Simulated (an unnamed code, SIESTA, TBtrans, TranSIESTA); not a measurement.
# Self-consistent current against the zero-bias estimate: atomic chains with a guest or a stretched bond

Is it enough to integrate the zero-bias transmission over the bias window, or must the potential be solved again at each voltage?

**Method.** SIESTA 5.4.2 with TranSIESTA and TBtrans: numerical atomic orbitals, PseudoDojo norm-conserving files converted to PSML, energy shift 0.01 Ry unless named, half-infinite leads by self-energies, 300 K. The conductance is the thermal mean of T(E) in units of G0 = 2e²/h for one cell. The bias was raised in steps, each from the density of the step before; the estimate integrates the zero-bias T(E) between Fermi functions at ±V/2. Currents hold both spins. Functional and basis are listed by row.

Results:

| row | junction | level | relaxed | T(E_F) / channels | G (G0) | bias (V) | current, self-consistent | current, fixed T(E) | ratio |
| --- | --- | --- | --- | --- | --- | --- | --- | --- | --- |
| 1 | 5 W atoms in a Ti chain | LDA, SZP | no | 0.95 | 4.06 | 0.500 | 143 μA | 166 μA | 0.859 |
| 2 | W chain with a Cl atom on top of one atom | LDA, DZP | partly | 0.78 | 4.70 | 1.50 | 463 μA | 530 μA | 0.874 |
| 3 | C8 chain between two Al chains | PBEsol, SZP | yes | 0.71 | 1.41 | −0.900 | −39.0 μA | −88.3 μA | 0.441 |
| 4 | Cr chain with one bond drawn out by 1.4 Å | PBEsol, DZP | no | 0.44 | 0.883 | 0.600 | 35.1 μA | 39.1 μA | 0.897 |
| 5 | Si chain with one Au atom in line | PBEsol, DZP | no | 0.43 | 1.28 | 0.700 | 66.1 μA | 68.7 μA | 0.961 |
| 6 | Pt chain with one Ti atom in line | LDA, DZP | yes | 0.33 | 1.34 | 1.50 | 110 μA | 141 μA | 0.779 |
| 7 | Na chain with CO on top of one atom | PBEsol, DZP | yes | 0.14 | 0.139 | 1.00 | 12.6 μA | 7.58 μA | 1.66 |
| 8 | BN in line between two Re chains | PBE, SZP | yes | 0.13 | 0.751 | 1.00 | 55.2 μA | 58.8 μA | 0.939 |
| 9 | In chain with an O atom bridging one bond | PBEsol, DZP | partly | 0.11 | 0.339 | −0.900 | −15.9 μA | −19.7 μA | 0.806 |
| 10 | C2 in line between two Li chains | LDA, DZP | no | 0.017 | 0.0177 | 1.00 | 0.283 μA | 5.91 μA | 0.0479 |

**Answer.** At the last voltage that each sweep reached, the one shown, the fixed zero-bias T(E) gives the self-consistent current within 10 % for 2 of the 10 junctions; the ratios run from 0.0479 to 1.66. It misses most for row 10 (C2 in line between two Li chains), where the self-consistent current is 0.0479 times the estimate. The ratio is under 0.95 in 8 rows and over 1.05 in 1. Two things that the fixed curve leaves out can lower the current: the leads' bands slide against each other under bias and overlap less, and the bridge's levels move with the potential; they were not told apart here. Plain Ohm's law, I = G V, can be checked by hand: row 1 gives 4.06 × 77.48 µS × 0.500 V = 157 μA against 143 μA; over all rows the current is 0.206 to 1.17 times that.

What the numbers leave out: Levels and top voltages differ between rows. Row 4 is spin-polarised from a ferromagnetic start (T and channels are means of the spins), the others not, though low-coordinated Pt, Re, Ti and W can carry moments. Lone O2, N, B, C or O guests can be open-shell. Sweeps over 0.15 electron out of balance at that voltage are left out. Ratios at lower voltages can lie on the other side of 1; relaxations ran at DZP. No spin-orbit coupling; semilocal levels. Transport is coherent: no heating, no vibrations, atoms held under bias. Of the 420 sessions of this class, the number left out whole is 136, for an early edition of the runs, faulty files, no convergence, a gapped lead or one at a band edge, G over 15 % from T(E_F), a Fermi level near vacuum, forces over 9 eV/Å or a relaxation far from its end, over 0.1 electron out of balance, couplings past the next layer or a poor join to the electrodes, a rerun that disagreed, or no guest. 63 sessions, partly the same, have records that are kept apart from joined tables.

Wall times in the study that this comes from, which may hold more runs than are used here, on shared hosts:

| program | run | level | formula | atoms | k-mesh | basis | transverse mesh | hardware | runs | wall time |
| --- | --- | --- | --- | --- | --- | --- | --- | --- | --- | --- |
| SIESTA | SCF | LDA | Ti; W; Pt | 4 | 1×1×2 | SZP; DZP | 1×1 | 4 MPI ranks of Arm Neoverse V2 | 3 | 2.8 to 3.1 s each |
| TranSIESTA | SCF | LDA | Ti12W5; W13Cl; TiPt12 | 13 to 17 | 1×1×2 | SZP; DZP | 1×1 | 4 MPI ranks of Arm Neoverse V2 | 6 | 14 to 32 s each |
| TBtrans | transmission | LDA | Ti12W5; W13Cl; TiPt12 | 13 to 17 | 1×1×2 | SZP; DZP | 1×1 | 4 MPI ranks of Arm Neoverse V2 | 17 | 1.4 to 2.5 s each |
| SIESTA | relaxation | PBEsol | Al3C2 | 20 | 1×1×3 | DZP | – | 4 MPI ranks of Arm Neoverse N1 | 1 | 4.3 min |
| SIESTA | SCF | PBEsol | Al | 4 | 1×1×2 | SZP | 1×1 | 4 MPI ranks of Arm Neoverse N1 | 1 | 4.5 s |
| TranSIESTA | SCF | PBEsol | Al3C2 | 20 | 1×1×2 | SZP | 1×1 | 4 MPI ranks of Arm Neoverse N1 | 2 | 49 to 66 s each |
| TBtrans | transmission | PBEsol | Al3C2 | 20 | 1×1×2 | SZP | 1×1 | 4 MPI ranks of Arm Neoverse N1 | 4 | 1.2 s each |
| SIESTA | SCF | PBEsol, spin-polarised | Cr | 4 | 1×1×2 | DZP | 1×1 | 4 MPI ranks of Intel Xeon Platinum 8375C at 2.90GHz (Ice Lake) | 1 | 6.8 s |
| TranSIESTA | SCF | PBEsol, spin-polarised | Cr | 12 | 1×1×2 | DZP | 1×1 | 4 MPI ranks of Intel Xeon Platinum 8375C at 2.90GHz (Ice Lake) | 2 | 45 s to 2 min each |
| TBtrans | transmission | PBEsol, spin-polarised | Cr | 12 | 1×1×2 | DZP | 1×1 | 4 MPI ranks of Intel Xeon Platinum 8375C at 2.90GHz (Ice Lake) | 3 | 3.5 to 6.2 s each |
| SIESTA | SCF | PBEsol | Si | 4 | 1×1×2 | DZP | 1×1 | 2 MPI ranks of Arm Neoverse N1 | 1 | 9.9 s |
| TranSIESTA | SCF | PBEsol | Si12Au | 13 | 1×1×2 | DZP | 1×1 | 2 MPI ranks of Arm Neoverse N1 | 2 | 41 to 77 s each |
| TBtrans | transmission | PBEsol | Si12Au | 13 | 1×1×2 | DZP | 1×1 | 2 MPI ranks of Arm Neoverse N1 | 5 | 3 s each |
| SIESTA | relaxation | LDA | TiPt12 | 13 | 1×1×3 | DZP | – | 4 MPI ranks of Arm Neoverse V2 | 1 | 33 s |
| SIESTA | relaxation | PBEsol | Na11CO | 13 | 1×1×3 | DZP | – | 4 MPI ranks of Arm Neoverse V2 | 1 | 2.2 min |
| SIESTA | SCF | PBEsol | Na | 3 | 1×1×2 | DZP | 1×1 | 4 MPI ranks of Arm Neoverse V2 | 1 | 3.5 s |
| TranSIESTA | SCF | PBEsol | Na11CO | 13 | 1×1×2 | DZP | 1×1 | 4 MPI ranks of Arm Neoverse V2 | 2 | 20 to 21 s each |
| TBtrans | transmission | PBEsol | Na11CO | 13 | 1×1×2 | DZP | 1×1 | 4 MPI ranks of Arm Neoverse V2 | 6 | 0.71 to 0.73 s each |
| SIESTA | relaxation | PBE | Re12BN | 14 | 1×1×4 | DZP | – | 2 MPI ranks of Arm Neoverse V1 | 1 | 6.9 min |
| SIESTA | SCF | PBE | Re | 4 | 1×1×2 | SZP | 1×1 | 2 MPI ranks of Arm Neoverse V1 | 1 | 6.6 s |
| TranSIESTA | SCF | PBE | Re12BN | 14 | 1×1×2 | SZP | 1×1 | 2 MPI ranks of Arm Neoverse V1 | 2 | 26 to 46 s each |
| TBtrans | transmission | PBE | Re12BN | 14 | 1×1×2 | SZP | 1×1 | 2 MPI ranks of Arm Neoverse V1 | 6 | 2.2 s each |
| SIESTA | SCF | PBEsol | In | 3 | 1×1×2 | DZP | 1×1 | 2 MPI ranks of Arm Neoverse V2 | 1 | 6.9 s |
| TranSIESTA | SCF | PBEsol | In10O | 11 | 1×1×2 | DZP | 1×1 | 2 MPI ranks of Arm Neoverse V2 | 2 | 37 to 55 s each |
| TBtrans | transmission | PBEsol | In10O | 11 | 1×1×2 | DZP | 1×1 | 2 MPI ranks of Arm Neoverse V2 | 4 | 2 s each |
| SIESTA | SCF | LDA | Li | 3 | 1×1×2 | DZP | 1×1 | 2 MPI ranks of Arm Neoverse V1 | 1 | 3.3 s |
| TranSIESTA | SCF | LDA | Li5C | 12 | 1×1×2 | DZP | 1×1 | 2 MPI ranks of Arm Neoverse V1 | 2 | 29 to 40 s each |
| TBtrans | transmission | LDA | Li5C | 12 | 1×1×2 | DZP | 1×1 | 2 MPI ranks of Arm Neoverse V1 | 6 | 0.72 to 0.73 s each |

Each time is that of one step. Some steps read the files of earlier runs, which need not all be listed here.
